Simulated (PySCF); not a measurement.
BH3Na, SMILES [Na][BH3-], charge -1.

Geometry optimised at B3LYP-D3(BJ)/def2-TZVPD.

Level of theory: r2SCAN/def2-TZVPD (PySCF).

The molecule is in vacuum. A positive occupied level means that this level leaves the electron formally unbound; only the finite basis holds it.

```json
{
 "total_energy": "-188.87550 hartree",
 "point_group": "C3v",
 "highest_occupied_level": "0.84 eV",
 "lowest_empty_level": "1.77 eV",
 "orbital_gap": "0.93 eV",
 "dipole_moment_about_the_centre_of_nuclear_charge": "1.98 D",
 "mean_static_polarisability": "433.8 bohr³ (64.28 Å³)",
 "polarisability_principal_values": "381.9, 382.3, 537.1 bohr³"
}
```
